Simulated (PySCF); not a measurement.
SnHF2Br, SMILES [F][SnH]([F])[Br]. Coordinates come from a B3LYP-D3(BJ)/def2-SVP optimisation. The structure was generated by enumeration; whether it is a known compound was not checked. The def2 effective core potentials stand for the cores of Sn; spin–orbit coupling is left out.

Level of theory: B3LYP-D3(BJ)/def2-SVP run with PySCF.

Harmonic wavenumbers (cm⁻¹): 118, 144, 179, 271, 538, 545, 642, 651, 1959. Rotational constants (GHz): 4.301, 1.227, 1.077; symmetry number 1.

Q: Work out the zero-point energy and the ideal-gas rigid-rotor harmonic-oscillator thermochemistry at 298.15 K and 1 atm.

A: ZPE = ½ Σ hcν = ½ × 5048 cm⁻¹ = 30.19 kJ/mol. H − E(el) = 48.16 kJ/mol. Entropy in J/(mol K): translation 176.97, rotation 118.94, vibration 48.88, total 344.79. G − E(el) = -54.63 kJ/mol. Cp = 81.95 J/(mol K). Modes under 150 cm⁻¹ make the vibrational entropy uncertain.
